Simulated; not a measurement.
Output of an unnamed-code run (abridged):

```
WARN dft: RAYON_NUM_THREADS=1 ignored (pool sized by the plan → 1); use --threads N
Pseudopotentials: kind: paw
Pseudopotential: Tl, paw, valence charge 13
Pseudopotential: I, paw, valence charge 17
Crystal: 4 atoms, lattice volume = 549.105 Å³
Basis set: ecut = 420.4159175005146 eV, 10759 PW (Γ)
Bands: 36, of which v1, the nominal top of the filled ones, is band 30 counted from 1 (29 counted from 0)
Symmetry: 16 space group operations
Space group: P4/nmm (ITA 129), of the structure as read, at distance tolerance 8.2e-5 Å
k-points: 6 of 16
PAW frozen core: Tl, regenerated for the run's functional, and the local potential with it
PAW frozen core: I, regenerated for the run's functional, and the local potential with it
Initial density: superposition of atomic densities (neutral atoms: chi_scale 0, normalization atom), corrected by the library's trained network
Initial wavefunctions: pseudopotential atomic-orbital guess
Eigensolver: davidson
Functional: x = slater, c = lda
SCF iter   1: F=—  HF=-37006.105758 eV  |F-HF|=—  |Δ(HF+E_count)|=         —  Δρ=2.17e-3  dr2=2.02e-2  ethr=1.77e-3  ⟨swp⟩=8.0  Hψ=993  notcnv=0
all-band conjugate gradients solve this SCF's bands
preconditioner: auto → Resta (q_TF=auto, 1.886 Å⁻¹)
SCF iter   2: F=—  HF=-37006.102358 eV  |F-HF|=—  |Δ(HF+E_count)|=   3.40e-3  Δρ=1.06e-3  dr2=3.92e-3  ethr=3.36e-5  ⟨swp⟩=2.7  Hψ=389  notcnv=0
SCF iter   3: F=—  HF=-37006.103371 eV  |F-HF|=—  |Δ(HF+E_count)|=   1.01e-3  Δρ=2.58e-4  dr2=6.40e-4  ethr=6.53e-6  ⟨swp⟩=2.5  Hψ=355  notcnv=0
SCF iter   4: F=—  HF=-37006.103356 eV  |F-HF|=—  |Δ(HF+E_count)|=   1.49e-5  Δρ=6.30e-5  dr2=2.67e-5  ethr=1.07e-6  ⟨swp⟩=2.0  Hψ=319  notcnv=0
SCF iter   5: F=—  HF=-37006.103320 eV  |F-HF|=—  |Δ(HF+E_count)|=   3.57e-5  Δρ=1.62e-5  dr2=1.88e-6  ethr=4.44e-8  ⟨swp⟩=2.0  Hψ=336  notcnv=0
SCF iter   6: F=—  HF=-37006.103324 eV  |F-HF|=—  |Δ(HF+E_count)|=   3.44e-6  Δρ=5.27e-6  dr2=1.97e-7  ethr=3.13e-9  ⟨swp⟩=2.0  Hψ=336  notcnv=0
SCF iter   7: F=-37006.103324 eV  HF=-37006.103324 eV  |F-HF|=1.34e-8  |Δ(HF+E_count)|=   3.53e-7  Δρ=1.20e-6  dr2=9.97e-9  ethr=1.67e-10  ⟨swp⟩=8.3  Hψ=940  notcnv=0
SCF 1 converged in 7 iterations: F = -37006.103324 eV  dr2 = 9.97e-9
SCF converged after 7 iterations
Free energy (F): -37006.103324 eV
Harris-Foulkes:  -37006.103324 eV  (|F-HF|=1.34e-8)
Internal energy: -37006.103315 eV  (E = F + TS)
E sigma→0 (E₀):  -37006.103319 eV
Entropy (-TS):   -0.000009 eV (-0.002 meV/atom)
Fermi energy:    -0.770958 eV
--- Per-component energies (eV) ---
  E_band       = -1276.048122
  E_kinetic    = 1043.173085
  E_local      = -23885.646547  (includes V_loc(G=0)·N_el)
  E_nonlocal   = 472.336742
  E_hartree    = 11509.795036
  E_xc         = -711.587770
  E_vxc        = -541.949583  (∫ρ·V_xc dr)
  E_paw        = -29052.571351  (= ΣΔE_a)
  E_vpaw       = -1383.547923  (= ΣTr[D̂ρ^β])
  E_aug_tail   = 0.000178  (compensation charges beyond the density's cutoff)
  E_ewald      = 3617.118004
  E_core_change = 1.279308  (= ΣΔE_core)
  E_smearing   = -0.000009  (= −TS)
  E_closure    = -0.000000  (closes the sum)
  Σ components = -37006.103324   (vs F -37006.103324, Δ=0.00e0)
--- Forces (eV/Å), atoms counted from 1 ---
  atom   1  Tl     0.00000000     0.00000000    -0.32287675
  atom   2  Tl     0.00000000     0.00000000     0.32287675
  atom   3  I      0.00000000     0.00000000     0.00000000
  atom   4  I      0.00000000     0.00000000     0.00000000
  max |Σ_I F_I| component: 6.94e-18 eV/Å
--- Stress (GPa, compression-positive) ---
        0.007071       0.000000       0.000000
        0.000000       0.007071       0.000000
        0.000000       0.000000      -0.323280
  P = ⅓ Tr σ = -0.1030 GPa (-1.030 kbar)
  The stress holds the Pulay correction. Without it, at fixed plane waves, as pw.x and ABINIT print it: P = -0.1111 GPa
--- Band table (eV; the first three rows and the last of 6) ---
  k-point 0: bands = ["-45.6374", "-45.6368", "-45.6368", "-45.6366", "-45.6365", "-45.6365", "-45.6331", "-45.6324", "-45.6324", "-45.6299", "-13.8949", "-13.3090", "-12.2043", "-12.2043", "-12.1876", "-12.1826", "-12.1826", "-12.1755", "-12.1629", [...]
  k-point 1: bands = ["-45.6373", "-45.6368", "-45.6368", "-45.6367", "-45.6365", "-45.6365", "-45.6330", "-45.6325", "-45.6321", "-45.6303", "-13.8022", "-13.3867", "-12.2015", "-12.1963", "-12.1863", "-12.1840", "-12.1719", "-12.1670", "-12.1465", [...]
  k-point 2: bands = ["-45.6370", "-45.6370", "-45.6366", "-45.6366", "-45.6366", "-45.6366", "-45.6328", "-45.6328", "-45.6312", "-45.6312", "-13.5868", "-13.5868", "-12.1944", "-12.1944", "-12.1854", "-12.1854", "-12.1655", "-12.1655", "-12.1449", [...]
  k-point 5: bands = ["-45.6371", "-45.6371", "-45.6368", "-45.6368", "-45.6365", "-45.6365", "-45.6327", "-45.6327", "-45.6311", "-45.6311", "-13.5605", "-13.5605", "-12.1790", "-12.1790", "-12.1733", "-12.1733", "-12.1656", "-12.1656", "-12.1491", [...]
```

The structure:

```
CELL_PARAMETERS angstrom
      5.61251     0.00000     0.00000
      0.00000     5.61251     0.00000
      0.00000     0.00000    17.43177
ATOMIC_POSITIONS crystal
  Tl 0.50000 0.00000 0.59843
  Tl 0.00000 0.50000 0.40157
  I  0.00000 0.00000 0.50000
  I  0.50000 0.50000 0.50000
```

Task: What input produced this log?

Result: Other spellings and defaults could give the same log, and not every line can be read from it. The input that was run (DFT, LDA (PW92), plane waves, default PAW files made with PBE):

Input for the unnamed code:
```yaml
crystal:
  lattice:
    - [5.612508, 0.000000, 0.000000]
    - [0.000000, 5.612508, 0.000000]
    - [0.000000, 0.000000, 17.431767]
  atoms:
    - { symbol: Tl, position_ang: [2.806254, 0.000000, 10.431762] }
    - { symbol: Tl, position_ang: [0.000000, 2.806254, 7.000005] }
    - { symbol: I, position_ang: [0.000000, 0.000000, 8.715884] }
    - { symbol: I, position_ang: [2.806254, 2.806254, 8.715884] }
basis:
  ecutwfc: 30.9 Ry
kpoints:
  mp_grid: { grid: [4, 4, 1] }
hamiltonian:
  xc: lda
  pseudopotentials: { kind: paw }
scf:
  occupations: { method: fermi_dirac, width: 0.0073 Ry }
output:
  forces: true
  eigenvalues: true
  stress: true
```

The starting cell was generated: these elements placed on a structure prototype, without a prior relaxation; it need not be a known phase or ordering of this composition. Its lattice was rescaled in the plane by a random factor within 2.5 % of one. Spin-orbit coupling is off.

The unnamed code is a program for electronic structure.
